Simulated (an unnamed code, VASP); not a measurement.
## Cross-check of SnSeO between VASP and the unnamed code

Aim: how closely do two programs agree when they are given the same cell, functional and k mesh? Of the first pair: The structure shown is the start of the unnamed-code relaxation below; VASP solves that cell, so the two are compared at the walk's first step.

Method: plane waves, with VASP 6.6.1 beside it; revPBE, in the unnamed code.

### Step 1. The structure

The cell holds 3 atoms: 1 Sn, 1 Se and 1 O. Its edges and angles: a = 3.398 Å, b = 3.398 Å, c = 29.285 Å, α = 90.0°, β = 90.0°, γ = 120.0°. Vacuum lies along c. The height across the vacuum is the one that the program set for its solve, not the one typed.

### Step 2. The unnamed code: relaxation, revPBE

The unnamed code runs on its default PAW (the set named soft_2) files.

The two programs are compared at the cell with which this relaxation starts, whose forces are those of its first step.

input.yaml reads:

```yaml
crystal:
  lattice:
    - [3.3976117298, 2.9e-09, 0.0]
    - [-1.6988058674, 2.9424180687, 0.0]
    - [0.0, 0.0, 19.0352208]
  atoms:
    - { symbol: Sn, position: [0.3333333333, 0.6666666667, 0.49653545] }
    - { symbol: Se, position: [0.0, 0.0, 0.57203853] }
    - { symbol: O, position: [0.6666666667, 0.3333333333, 0.42796147] }
  periodic: [true, true, false]
kpoints:
  mp_grid: { grid: [8, 8, 1] }
scf:
  occupations: { method: fermi_dirac, width: 0.05 }
hamiltonian:
  xc: revpbe
output:
  forces: true
  stress: true
relax:
  f_tol: 0.02
  max_steps: 50
  cell: {}
```

Run with:

```console
$ dft run input.yaml --threads 1 --pin off --max-ram 4096MiB --backend cpu --events-out ev --progress --plain --runs-dir out
```

Numbers of over 12 decimals in the logs are rounded to 6 here.

Log:

```text
Warning: crystal.periodic: the lattice vector that does not repeat stood 0.000° off the slab's normal, 19.035 Å along it as the deck builds it. The run solves the slab on a vector along the normal, 29.285 Å long, with every atom where it was (on the deck's vector they left 16.29 Å outside them, and the widest stretch free of ions among them is 1.44 Å). A fractional position that the run reports is one of the run's ce [...]
crystal.periodic: the lattice vector that does not repeat stood 0.000° off the slab's normal, 19.035 Å along it as the deck builds it. The run solves the slab on a vector along the normal, 29.285 Å long, with every atom where it was (on the deck's vector they left 16.29 Å outside them, and the widest stretch free of ions among them is 1.44 Å). A fractional position that the run reports is one of the run's cell, which [...]
Engine: dft, aarch64-unknown-linux-gnu
Pseudopotentials: kind: paw
Pseudopotential: Sn, paw, valence charge 14, recommended cutoff 420 eV (normal), Sn.paw
Pseudopotential: Se, paw, valence charge 16, recommended cutoff 420 eV (normal), Se.paw
Pseudopotential: O, paw, valence charge 6, recommended cutoff 420 eV (normal), O.paw
Functional definition: revPBE
  parameter kappa = 1.245
  parameter beta = 0.066725
  exchange = pbe_x(kappa = kappa, mu = beta*pi^2/3)
  correlation = pbe_c(beta = beta)
Crystal: 3 atoms, lattice volume = 292.769 Å³
Basis set: ecut = 420 eV, 5725 PW (Γ), exchange–correlation on 48×48×400 points (8 copies of the dense FFT grid, shifted against one another)
Bands: 22, of which v1, the nominal top of the filled ones, is band 18 counted from 1 (17 counted from 0)
Symmetry: 6 space group operations
Space group: P3m1 (ITA 156), of the structure as read, at distance tolerance 6.6e-5 Å
k-points: 10 of 64 (time reversal used)
Non-local potential: Sn, projectors of the file, l = 0: 2, l = 1: 2, l = 2: 2, l = 3: 2
Non-local potential: Se, projectors of the file, l = 0: 2, l = 1: 2, l = 2: 3, l = 3: 1
Non-local potential: O, projectors of the file, l = 0: 2, l = 1: 2, l = 2: 1
PAW form: soft (Blöchl's): semilocal exchange-correlation on the pseudo side does not see the compensation charge
PAW frozen core: Sn, regenerated for the run's functional, and the local potential with it (the file was generated under x = pbe(κ = 0.804, μ = 0.219515), c = pbe(β = 0.066725))
PAW frozen core: Se, regenerated for the run's functional, and the local potential with it (the file was generated under x = pbe(κ = 0.804, μ = 0.219515), c = pbe(β = 0.066725))
PAW frozen core: O, regenerated for the run's functional, and the local potential with it (the file was generated under x = pbe(κ = 0.804, μ = 0.219515), c = pbe(β = 0.066725))
[...]
Initial wavefunctions: pseudopotential atomic-orbital guess (no wavefunctions were taken with the density)
iter 1 solved again at ethr=1.49e-6 eV; its pass at ethr=3.10e-3 eV (dr2=5.35e-4 eV) is discarded
SCF iter   1: F=—  HF=-12071.866639 eV  |F-HF|=—  |Δ(HF+E_count)|=         —  Δρ=4.40e-4  dr2=6.54e-5  ethr=1.49e-6  ⟨swp⟩=4.9  Hψ=2300  notcnv=0
preconditioner: auto → LDOS  [insulator: Δε(μ)=0.385 eV  Ē_g=16.672 eV  σ=0.050 eV  W_gap=0.57  n_scr=16 (ndim 8)  ℏωp=10.6 eV  f_vac=0.795  D(μ)=0.39/eV (n_scr^D=4)  ε∞_Penn≈1.4  β→1.0]
SCF iter   2: F=—  HF=-12071.881242 eV  |F-HF|=—  |Δ(HF+E_count)|=   1.46e-2  Δρ=2.70e-4  dr2=2.64e-4  ethr=1.82e-7  ⟨swp⟩=5.1  Hψ=558  notcnv=0
SCF iter   3: F=—  HF=-12071.881210 eV  |F-HF|=—  |Δ(HF+E_count)|=   3.22e-5  Δρ=1.46e-4  dr2=1.23e-4  ethr=1.82e-7  ⟨swp⟩=3.1  Hψ=363  notcnv=0
SCF iter   4: F=—  HF=-12071.881184 eV  |F-HF|=—  |Δ(HF+E_count)|=   2.61e-5  Δρ=4.79e-5  dr2=8.47e-6  ethr=1.82e-7  ⟨swp⟩=2.4  Hψ=276  notcnv=0
SCF iter   5: F=—  HF=-12071.881188 eV  |F-HF|=—  |Δ(HF+E_count)|=   4.42e-6  Δρ=6.42e-6  dr2=6.36e-7  ethr=2.35e-8  ⟨swp⟩=3.0  Hψ=370  notcnv=0
SCF iter   6: F=—  HF=-12071.881173 eV  |F-HF|=—  |Δ(HF+E_count)|=   1.53e-5  Δρ=1.43e-6  dr2=1.48e-8  ethr=1.77e-9  ⟨swp⟩=2.5  Hψ=310  notcnv=0
SCF iter   7: F=—  HF=-12071.881173 eV  |F-HF|=—  |Δ(HF+E_count)|=   7.37e-9  Δρ=3.65e-7  dr2=7.45e-10  ethr=4.12e-11  ⟨swp⟩=3.1  Hψ=441  notcnv=0
SCF iter   8: F=—  HF=-12071.881173 eV  |F-HF|=—  |Δ(HF+E_count)|=   1.49e-8  Δρ=7.90e-8  dr2=2.20e-11  ethr=2.07e-12  ⟨swp⟩=3.6  Hψ=483  notcnv=0
SCF iter   9: F=-12071.881173 eV  HF=-12071.881173 eV  |F-HF|=3.24e-10  |Δ(HF+E_count)|=   1.63e-9  Δρ=3.34e-8  dr2=3.98e-12  ethr=1.00e-12  ⟨swp⟩=9.9  Hψ=1358  notcnv=0
SCF 7 converged in 9 iterations: F = -12071.881173 eV  dr2 = 3.98e-12
relax step   7: F+E_penalty+E_count = -12071.88117281 eV  Δ(F+E_penalty+E_count) = -1.466e-2 eV  max|allowed force component| = 2.007e-3 eV/Å  Δτ_max = 0.0000 Å  P = +0.203 N/m  Ω = 321.750 Å³  fix = [c, alpha, beta]  reactions: c +0.000 N/m  stress off target by 2.03e-1 N/m on what of the cell is left free  SCF on the basis re-selected at this cell (its energy is not comparable with the rows above)  (9 SCF iters)
[...]
relax step   8: F+E_penalty+E_count = -12071.88106607 eV  Δ(F+E_penalty+E_count) = +1.067e-4 eV  max|allowed force component| = 1.047e-3 eV/Å  Δτ_max = 0.0034 Å  P = -0.008 N/m  Ω = 323.177 Å³  energy of the carried Pulay correction = -4.087e-4 eV  fix = [c, alpha, beta]  reactions: c -0.000 N/m  (5 SCF iters, dr2 threshold 6.32e-8 eV, accepted)
[...]
relax step   9: F+E_penalty+E_count = -12071.88148981 eV  Δ(F+E_penalty+E_count) = -4.237e-4 eV  max|allowed force component| = 1.235e-3 eV/Å  Δτ_max = 0.0000 Å  P = -0.007 N/m  Ω = 323.177 Å³  fix = [c, alpha, beta]  reactions: c -0.000 N/m  stress off target by 6.64e-3 N/m on what of the cell is left free  SCF on the basis re-selected at this cell (its energy is not comparable with the rows above)  (8 SCF iters)
basis re-selected at this cell: Δ(F+E_penalty+E_count) = -4.237e-4 eV, ΔP = +0.002 N/m vs the last step (what re-selecting the basis moved, of the pressure what is left beyond the Pulay correction that the steps carried, after the strain that the cell walked since its last selection, with what the two solves' SCF thresholds leave and, on support functions, any second-order correction that the steps lacked; it is no m [...]
SCF converged after 8 iterations
Free energy (F): -12071.881490 eV
Harris-Foulkes:  -12071.881490 eV  (|F-HF|=1.42e-8)
Internal energy: -12071.878178 eV  (E = F + TS)
E sigma→0 (E₀):  -12071.879834 eV
Entropy (-TS):   -0.003312 eV (-1.104 meV/atom)
Fermi energy:    -5.361289 eV
--- Per-component energies (eV) ---
  E_band       = -987.238343
  E_kinetic    = 478.412395
  E_local      = -67452.201323  (includes V_loc(G=0)·N_el)
  E_nonlocal   = -581.008636
  E_hartree    = 33515.838858
  E_xc         = -558.866175
  E_vxc        = -285.045930  (∫ρ·V_xc dr)
  E_paw        = -6221.966088  (= ΣΔE_a)
  E_vpaw       = -179.074285  (= ΣTr[D̂ρ^β])
  E_aug_tail   = 0.001733  (compensation charges beyond the density's cutoff)
  E_ewald      = 28748.104942
  E_core_change = -0.193885  (= ΣΔE_core)
  E_smearing   = -0.003312  (= −TS)
  E_closure    = -0.000000  (closes the sum)
  Σ components = -12071.881490   (vs F -12071.881490, Δ=0.00e0)
--- Forces (eV/Å), atoms counted from 1 ---
  atom   1  Sn    -0.00000000     0.00000000    -0.00023408
  atom   2  Se     0.00000000    -0.00000000    -0.00100071
  atom   3  O      0.00000000     0.00000000     0.00123477
  max |Σ_I F_I| component: 2.83e-8 eV/Å
--- 2D stress c σ (N/m, compression-positive) ---
       -0.006644      -0.000000      -0.000000
       -0.000000      -0.006644       0.000000
       -0.000000       0.000000      -0.000000
  P = ½ c Tr σ = -0.0066 N/m
--- Relaxed structure (7 steps of the walk, 7 accepted, 2 SCFs on fresh bases) ---
  F+E_penalty+E_count = -12071.88148981 eV   max|allowed force component| = 1.235e-3 eV/Å   (the final SCF, on the basis selected at the relaxed cell)
  cell:  # Å, volume = 323.1772 Å³
    - [3.569701, 3.0399254242955685e-9, 0]
    - [-1.784851, 3.091452, 0]
    - [0, 0, 29.285077]
  atoms:
    - { symbol: Sn, position: [0.333333, 0.666667, 0.315462] }
    - { symbol: Se, position: [-4.2700659873739274e-19, 4.2700659873739563e-19, 0.373162] }
    - { symbol: O, position: [0.666667, 0.333333, 0.284120] }
```

The job ended after 50 s (1 thread of Arm Neoverse V1, shared host; peak memory 0.47 GiB).

### Step 3. VASP: single point, revPBE, start cell, pair 1

The same cell, functional, mesh and smearing now go to VASP, with its own data sets.

Lines of VASP's logs that name or quote its potential files are left out.

INCAR reads:

```
SYSTEM = SnSeO
PREC = Accurate
ENCUT = 520
EDIFF = 1E-06
NELM = 120
ISMEAR = -1
SIGMA = 0.05
LREAL = .FALSE.
ALGO = Normal
GGA = RE
NBANDS = 19
LORBIT = 11
LWAVE = .FALSE.
LCHARG = .FALSE.
ISIF = 2
LDIPOL = .TRUE.
IDIPOL = 3
DIPOL = 0.5 0.5 0.324
LVHAR = .TRUE.
LASPH = .TRUE.
GGA_COMPAT = .FALSE.
NELMDL = -8
```

POSCAR reads:

```
SnSeO
1.0
    3.3976120000      0.0000000000      0.0000000000
   -1.6988060000      2.9424180000      0.0000000000
    0.0000000000      0.0000000000     29.2850770000
Sn Se O
1 1 1
Direct
    0.3333333333      0.6666666667      0.3227467013
    0.0000000000      0.0000000000      0.3718235059
    0.6666666667      0.3333333333      0.2781737948
```

KPOINTS reads:

```
Automatic mesh
0
Gamma
8 8 1
0 0 0
```

PAW data sets: Sn_d, Se and O (PBE family, release 64).

Run with:

```console
$ mpirun -np 1 vasp_std
```

Log:

```text
[banner, memory and clock lines left out]
running    1 mpi-ranks, on    1 nodes
 distrk:  each k-point on    1 cores,    1 groups
 distr:  one band on    1 cores,    1 groups

 POSCAR found type information on POSCAR SnSeO
 POSCAR found :  3 types and       3 ions
|                                                                             |
|               ----> ADVICE to this user running VASP <----                  |
|                                                                             |
|     You enforced a specific xc type in the INCAR file but a different       |
|     [... a line on the potential file left out ...]
|     I HOPE YOU KNOW WHAT YOU ARE DOING!                                     |
|                                                                             |

 LDA part: xc-table for (Slater+PW92), standard interpolation
 POSCAR, INCAR and KPOINTS ok, starting setup
 FFT: planning ... GRIDC
 FFT: planning ... GRID_SOFT
 FFT: planning ... GRID
 WAVECAR not read
 entering main loop
       N       E                     dE             d eps       ncg     rms          rms(c)
DAV:   1     0.208068128864E+03    0.20807E+03   -0.11169E+04   460   0.107E+03
DAV:   2     0.164591836539E+02   -0.19161E+03   -0.18563E+03   504   0.239E+02
DAV:   3    -0.134556428962E+02   -0.29915E+02   -0.29826E+02   467   0.110E+02
DAV:   4    -0.142673805009E+02   -0.81174E+00   -0.81115E+00   536   0.219E+01
DAV:   5    -0.142803616668E+02   -0.12981E-01   -0.12980E-01   521   0.308E+00
DAV:   6    -0.142808564916E+02   -0.49482E-03   -0.49482E-03   570   0.516E-01
DAV:   7    -0.142808652219E+02   -0.87303E-05   -0.87301E-05   537   0.550E-02
DAV:   8    -0.142808653431E+02   -0.12124E-06   -0.12147E-06   487   0.755E-03    0.999E+00
DAV:   9    -0.126262108651E+02    0.16547E+01   -0.24592E+01   530   0.477E+01    0.715E+00
DAV:  10    -0.121504862689E+02    0.47572E+00   -0.54369E+00   496   0.107E+01    0.319E+00
DAV:  11    -0.121154189210E+02    0.35067E-01   -0.82968E-01   484   0.619E+00    0.960E-01
DAV:  12    -0.121121644044E+02    0.32545E-02   -0.85431E-02   536   0.219E+00    0.349E-01
DAV:  13    -0.121125857284E+02   -0.42132E-03   -0.60513E-03   449   0.806E-01    0.142E-01
DAV:  14    -0.121131525192E+02   -0.56679E-03   -0.21062E-03   483   0.267E-01    0.524E-02
[...]
DAV:  19    -0.121136163126E+02   -0.20304E-04   -0.28322E-06   404   0.144E-02    0.242E-03
DAV:  20    -0.121136530297E+02   -0.36717E-04   -0.15741E-06   344   0.667E-03    0.132E-03
DAV:  21    -0.121136834698E+02   -0.30440E-04   -0.18440E-06   371   0.598E-03    0.903E-04
DAV:  22    -0.121137001185E+02   -0.16649E-04   -0.40678E-07   372   0.324E-03    0.893E-04
DAV:  23    -0.121137101419E+02   -0.10023E-04   -0.31953E-07   394   0.282E-03    0.388E-04
DAV:  24    -0.121137123724E+02   -0.22304E-05   -0.23637E-08   395   0.101E-03    0.167E-04
DAV:  25    -0.121137146367E+02   -0.22644E-05   -0.37047E-08   365   0.726E-04    0.166E-04
DAV:  26    -0.121137154724E+02   -0.83563E-06   -0.14985E-08   400   0.482E-04
   1 F= -.12113715E+02 E0= -.12113715E+02  d E =-.154378E-08
```

(Part 1 of 2 ends here.)

[Lines on the potential files, build, host, timing and source positions are cut from VASP's logs without a mark.]

[Logs are printed without paths, hosts, clocks, repeated set-up lines and the standing remarks that a program may print on its own settings, such as how far it seeks lower states.]

[Hosts, paths, dates, database ids (printed as entryN), source tags and the programs' standing remarks are cut or masked in the printed files.]

[VASP runs that did not converge can be left out without a line of their own.]
